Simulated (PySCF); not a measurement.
Gas-phase reaction: Sn(CH3)4 + 4 C3H8 ⇌ SnH4 + 4 C4H10 (isobutane)

Computed with PySCF and rigid-rotor harmonic-oscillator thermochemistry at 1 bar. † marks an energy on the PBE0/def2-TZVP geometry and frequencies. MP2 freezes the core. All species are closed-shell singlets. B3LYP is the form with VWN-RPA correlation. Sn: scalar-relativistic def2 core potential, no spin-orbit coupling. MP2 isn't extrapolated to the basis-set limit; its ΔH°(298 K) is 7.6 kJ in def2-SVP and 69.8 kJ in def2-TZVPP. The harmonic model lacks anharmonicity and excited electronic states, which grow with temperature; levels with a mode under 35 cm⁻¹ are left out. Internal rotation in Sn(CH3)4, C3H8, C4H10 (isobutane) is treated as a harmonic vibration of one conformer, which makes the entropy rough.

ΔH° and ΔS° at 298 K: B3LYP/def2-TZVP† 66 kJ, -85 J/K; BLYP/def2-TZVP† 78 kJ, -85 J/K; M06-2X/def2-TZVP† 72 kJ, -85 J/K; MP2/def2-TZVPP† 70 kJ, -85 J/K; PBE0/def2-SVP† 20 kJ, -85 J/K.

Problem. With the heat capacities included, give log10 K (1 bar) at 500, 800, 1000, 1200, 1400 K from B3LYP/def2-TZVP†, BLYP/def2-TZVP†, M06-2X/def2-TZVP†, MP2/def2-TZVPP†, PBE0/def2-SVP†.

Solution. 
| T (K) | B3LYP/def2-TZVP† | BLYP/def2-TZVP† | M06-2X/def2-TZVP† | MP2/def2-TZVPP† | PBE0/def2-SVP† |
|---|---|---|---|---|---|
| 500 | -11.5 | -12.7 | -12.0 | -11.8 | -6.6 |
| 800 | -8.9 | -9.7 | -9.3 | -9.2 | -5.9 |
| 1000 | -8.1 | -8.7 | -8.4 | -8.3 | -5.7 |
| 1200 | -7.5 | -8.0 | -7.7 | -7.7 | -5.5 |
| 1400 | -7.1 | -7.5 | -7.3 | -7.2 | -5.4 |
